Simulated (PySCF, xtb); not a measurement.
Sn(Me)(SiH3) (CH6SiSn), SMILES [CH3][Sn][SiH3] (connectivity only; charge and spin as stated), neutral, multiplicity 1.

GFN2-xTB (xtb) at its own geometry gives an orbital gap of 1.87 eV and a dipole moment of 2.95 D.

The structure is a stationary point at B3LYP-D3(BJ)/def2-SVP. The def2 effective core potentials stand for the cores of Sn; spin–orbit coupling is left out.

What does PBE/def2-TZVPD (PySCF) give? (Estimate from the structure and the level; the computed values follow.)

gap 1.57 eV (levels -5.24 and -3.67 eV), dipole 1.33 D.
